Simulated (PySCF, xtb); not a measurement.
C2H3ClO2Si, SMILES Cl[SiH]1OC=CO1.

GFN2-xTB run with xtb at its own geometry gives an orbital gap of 4.78 eV and a dipole moment of 2.22 D.

Geometry: PBE0-D3(BJ)/def2-SVP. The structure was generated by enumeration, and PubChem lists no compound with its InChIKey, so it may never have been made.

Q: What does B3LYP/def2-TZVP in PySCF give? (Estimate from the structure and the level; the computed values follow.)

A: gap 6.30 eV (levels -6.33 and -0.03 eV), dipole 1.02 D.
